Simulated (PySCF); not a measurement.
Gas-phase reaction: 5 GaH3 + 2 H2 + 2 C5H8 (cyclic) ⇌ 5 GaH(CH3)2

Energies from PySCF, thermal terms from the rigid-rotor harmonic-oscillator model, ideal gas at 1 bar. † marks an energy on the PBE0/def2-TZVP geometry and frequencies; other levels use their own. CCSD(T) freezes the core. 6-31G* has spherical d functions here. All species are closed-shell singlets. B3LYP is the form with VWN-RPA correlation. Ga: all electrons, no relativistic terms. Methyl groups turn as free rotors in GaH(CH3)2. GaH3, GaH(CH3)2: computed as isolated molecules; such fragments, hydroxides, amides, oligomers or adducts are transient or little studied in the gas. CCSD(T) isn't extrapolated to the basis-set limit. The harmonic model lacks anharmonicity and excited electronic states, which grow with temperature; levels with a mode under 35 cm⁻¹ are left out.

```csv
level,"ΔE electronic, kJ","ΔH°(298 K), kJ","ΔS°(298 K), J/K","ΔG°(2500 K), kJ"
B3LYP/6-31G*,-652,-553,-336,330
BLYP/def2-TZVP†,-646,-556,-334,307
CCSD(T)/def2-SVP†,-598,-508,-334,355
HF/6-31G*,-593,-493,-339,394
M06-2X/def2-TZVP†,-745,-655,-334,208
PBE/def2-SVP,-649,-559,-331,298
PBE/def2-TZVP†,-689,-599,-334,264
PBE0/def2-SVP†,-672,-582,-334,281
PBE0/def2-TZVP,-700,-610,-334,253
r2SCAN/def2-TZVP†,-710,-620,-334,243
ωB97M-V/def2-TZVP†,-681,-592,-334,271
```
ΔH° is lowest at M06-2X/def2-TZVP† and highest at HF/6-31G*. No reference value is set beside these.
